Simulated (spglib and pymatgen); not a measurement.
Space group Cmcm (No. 63); a = 3.5697 Å, b = 10.9111 Å, c = 4.1907 Å, α = β = γ = 90.00°

```json
[
 {"atom": "Ce", "site": "4c", "symmetry": "m2m", "x": "0.0000", "y": "0.6364", "z": "0.2500"},
 {"atom": "Ni", "site": "4c", "symmetry": "m2m", "x": "0.0000", "y": "0.0775", "z": "0.7500"}
]
```

All Ni atoms are moved by 0.15 Å along [111], the rest is kept.

Q: Give the symmetry of the changed crystal and its independent sites.

A: Triclinic, point group 1 (order 1, from 8), Pearson symbol aP4. Geometry alone; nothing is said of energy. Sites in one of the equivalent settings:

Space group P1 (No. 1); a = 3.5697 Å, b = 4.1907 Å, c = 5.7401 Å, α = γ = 90.00°, β = 108.12°

| atom | site | symmetry | x | y | z |
|---|---|---|---|---|---|
| Ce | 1a | 1 | 0.6364 | 0.2500 | 0.2729 |
| Ce | 1a | 1 | 0.3636 | 0.7500 | 0.7271 |
| Ni | 1a | 1 | 0.9225 | 0.2623 | 0.8695 |
| Ni | 1a | 1 | 0.0775 | 0.7623 | 0.1796 |

Coordinates from mp-21188 of the Materials Project (computed, not measured). Analysis: spglib and pymatgen, 0.01 Å.
